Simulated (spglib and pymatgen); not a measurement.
Ti5CuSb2: tetragonal, a = 10.4123 Å, b = 10.4123 Å, c = 5.1207 Å, α = 90.00°, β = 90.00°, γ = 90.00°.

Question: Compute d for (1 -1 1) and (3 -2 1) and their interplanar angle.

Answer: d(1 -1 1) = 4.204 Å, d(3 -2 1) = 2.515 Å, angle between normals 27.0°; both lie in the zone [121].

Question: Give the spacings of the planes (2 -1 3) and (-1 3 1) and the angle between them.

Answer: d(2 -1 3) = 1.603 Å, d(-1 3 1) = 2.770 Å, angle between normals 72.4°; both lie in the zone [-2 -1 1].

Question: Give the spacings of the planes (3 -1 -1) and (3 -1 3) and the angle between them.

Answer: d(3 -1 -1) = 2.770 Å, d(3 -1 3) = 1.515 Å, angle between normals 95.3°; both lie in the zone [-1 -3 0].

Coordinates from mp-13020 of the Materials Project (computed, not measured). Worked out with spglib and pymatgen to 0.01 Å.
